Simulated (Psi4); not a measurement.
trifluoroiodomethane (CF₃I), singlet, at a GFN2-xTB geometry (core potentials on I); Psi4 with B3LYP/def2-SVP.

Here is a job for Psi4.
```
memory 2 GB

molecule {
0 1
F    -1.66535810    1.18875203   -0.23640787
C    -1.18219702   -0.02355094   -0.03090795
F    -1.66741670   -0.47662579    1.11129972
F    -1.60546198   -0.81050249   -1.00399960
I     0.97240214    0.01937154    0.02542297
}

set {
  basis def2-svp
}

energy('b3lyp')
print_variables()
```

**Question.** Predict the main parts of the log of this Psi4 run.

**Answer.** 
```
   => Loading Basis Set <=

    Name: DEF2-SVP
    Role: ORBITAL
    Keyword: BASIS

    !!!  WARNING: ECP capability is in beta. Please check occupations closely.  !!!

         ---------------------------------------------------------
                                   SCF
               by Justin Turney, Rob Parrish, Andy Simmonett
                          and Daniel G. A. Smith
                              RKS Reference
         ---------------------------------------------------------

  ==> Geometry <==

    Molecular point group: c1
    Full point group: C1

    Geometry (in Angstrom), charge = 0, multiplicity = 1:

       Center              X                  Y                   Z               Mass
    ------------   -----------------  -----------------  -----------------  -----------------
         F           -1.743955484348     1.187186268829    -0.238462758978    18.998403162730
         C           -1.260794404348    -0.025116701171    -0.032962838978    12.000000000000
         F           -1.746014084348    -0.478191551171     1.109244831022    18.998403162730
         F           -1.684059364348    -0.812068251171    -1.006054488978    18.998403162730
         I            0.893804755652     0.017805778829     0.023368081022   126.904471900000

  Running in c1 symmetry.

  Rotational constants: A =      0.19332  B =      0.05049  C =      0.05049 [cm^-1]
  Rotational constants: A =   5795.70177  B =   1513.55012  C =   1513.55012 [MHz]
  Nuclear repulsion =  285.021610040157839

  Charge       = 0
  Multiplicity = 1
  Electrons    = 58
  Nalpha       = 29
  Nbeta        = 29

  ==> Algorithm <==

  SCF Algorithm Type is DF.
  DIIS enabled.
  MOM disabled.
  Fractional occupation disabled.
  Guess Type is SAD.
  Energy threshold   = 1.00e-06
  Density threshold  = 1.00e-06
  Integral threshold = 1.00e-12

  ==> Primary Basis <==

  Basis Set: DEF2-SVP
    Blend: DEF2-SVP
    Number of shells: 34
    Number of basis functions: 82
    Number of Cartesian functions: 88
    Spherical Harmonics?: true
    Max angular momentum: 2

  Core potential: DEF2-SVP
    Number of shells: 4
    Number of ECP primitives: 29
    Number of ECP core electrons: 28
    Max angular momentum: 3

  ==> DFT Potential <==

   => LibXC <=

    Version 7.1.2
    S. Lehtola, C. Steigemann, M. J. T. Oliveira, and M. A. L. Marques,  SoftwareX 7, 1–5 (2018) (10.1016/j.softx.2017.11.002)

   => Composite Functional: B3LYP <=

    B3LYP Hyb-GGA Exchange-Correlation Functional

    P. J. Stephens, F. J. Devlin, C. F. Chabalowski, and M. J. Frisch,  J. Phys. Chem. 98, 11623 (1994) (10.1021/j100096a001)

    Deriv               =              1
    GGA                 =           TRUE
    Meta                =          FALSE

    Exchange Hybrid     =           TRUE
    MP2 Hybrid          =          FALSE

   => Exchange Functionals <=

    0.0800   Slater exchange
    0.7200         Becke 88

   => Exact (HF) Exchange <=

    0.2000               HF

   => Correlation Functionals <=

    0.1900   Vosko, Wilk & Nusair (VWN5_RPA)
    0.8100   Lee, Yang & Parr

   => LibXC Density Thresholds  <==

    XC_HYB_GGA_XC_B3LYP:  1.00E-15

   => Molecular Quadrature <=

    Radial Scheme          =       TREUTLER
    Pruning Scheme         =           NONE
    Nuclear Scheme         =       TREUTLER

    Blocking Scheme        =         OCTREE
    BS radius alpha        =              1
    Pruning alpha          =              1
    Radial Points          =             75
    Spherical Points       =            302
    Total Points           =         106669
    Total Blocks           =            886
    Max Points             =            256
    Max Functions          =             80
    Weights Tolerance      =       1.00E-15

   => Loading Basis Set <=

    Name: (DEF2-SVP AUX)
    Role: JKFIT
    Keyword: DF_BASIS_SCF

  ==> Integral Setup <==

  SCF_SUBTYPE=INCORE selected. In-core MEM_DF algorithm will be used.
  Using in-core AOs.

  ==> MemDFJK: Density-Fitted J/K Matrices <==

    J tasked:                   Yes
    K tasked:                   Yes
    wK tasked:                   No
    Algorithm:                 Core
    Schwarz Cutoff:           1E-12
    Mask sparsity (%):       0.6246
    Fitting Condition:        1E-10

   => Auxiliary Basis Set <=

  Basis Set: (DEF2-SVP AUX)
    Blend: DEF2-UNIVERSAL-JKFIT
    Number of shells: 146
    Number of basis functions: 524
    Number of Cartesian functions: 677
    Spherical Harmonics?: true
    Max angular momentum: 5

  Minimum eigenvalue in the overlap matrix is 1.2441712035E-02.
  Reciprocal condition number of the overlap matrix is 3.1819627381E-03.
    Using symmetric orthogonalization.

  ==> Pre-Iterations <==

  SCF Guess: Superposition of Atomic Densities via on-the-fly atomic UHF (no occupation information).

   -------------------------
    Irrep   Nso     Nmo
   -------------------------
     A         82      82
   -------------------------
    Total      82      82
   -------------------------

  ==> Iterations <==

                           Total Energy        Delta E     RMS |[F,P]|

   @DF-RKS iter SAD:  -632.31849984925645   -6.32318e+02   0.00000e+00
   @DF-RKS iter   1:  -634.96523483755971   -2.64673e+00   7.48040e-03 ADIIS/DIIS
   @DF-RKS iter   2:  -634.88852094923425    7.67139e-02   9.46738e-03 ADIIS/DIIS
   @DF-RKS iter   3:  -635.14356161894329   -2.55041e-01   1.82180e-03 ADIIS/DIIS
   @DF-RKS iter   4:  -635.15442524031789   -1.08636e-02   2.77371e-04 ADIIS/DIIS
   @DF-RKS iter   5:  -635.15465882664205   -2.33586e-04   4.27511e-05 DIIS
   @DF-RKS iter   6:  -635.15466327498791   -4.44835e-06   1.62755e-05 DIIS
   @DF-RKS iter   7:  -635.15466391446000   -6.39472e-07   5.13764e-06 DIIS
   @DF-RKS iter   8:  -635.15466400929051   -9.48305e-08   4.51066e-07 DIIS
  Energy and wave function converged.

  ==> Post-Iterations <==

   Electrons on quadrature grid:
      Ntotal   =   57.9999963861 ; deviation = -3.614e-06

    Orbital Energies [Eh]
    ---------------------

    Doubly Occupied:

[...]
    Virtual:

[...]
    Final Occupation by Irrep:
              A
    DOCC [    29 ]
    NA   [    29 ]
    NB   [    29 ]

  @DF-RKS Final Energy:  -635.15466400929051

   => Energetics <=

    Nuclear Repulsion Energy =            285.0216100401578387
    One-Electron Energy =               -1553.6714364291610764
    Two-Electron Energy =                 681.3423821449257503
    DFT Exchange-Correlation Energy =     -47.8472197652129836
    Empirical Dispersion Energy =           0.0000000000000000
    VV10 Nonlocal Energy =                  0.0000000000000000
    Total Energy =                       -635.1546640092905136

Computation Completed

Properties will be evaluated at   0.000000,   0.000000,   0.000000 [a0]

Properties computed using the SCF density matrix

 Multipole Moments:

 ------------------------------------------------------------------------------------
     Multipole            Electronic (a.u.)      Nuclear  (a.u.)        Total (a.u.)
 ------------------------------------------------------------------------------------

 L = 1.  Multiply by 2.5417464519 to convert [e a0] to [Debye]
 Dipole X            :         60.3531831          -60.0666606            0.2865224
 Dipole Y            :          1.2023012           -1.1966077            0.0056935
 Dipole Z            :          1.5779039           -1.5704130            0.0074910
 Magnitude           :                                                    0.2866769

 ------------------------------------------------------------------------------------

  Variable Map:
  ----------------------------------------------------------------------------
[...]
  Array Variable Map:
  ----------------------------------------------------------------------------
[...]
[...]
```
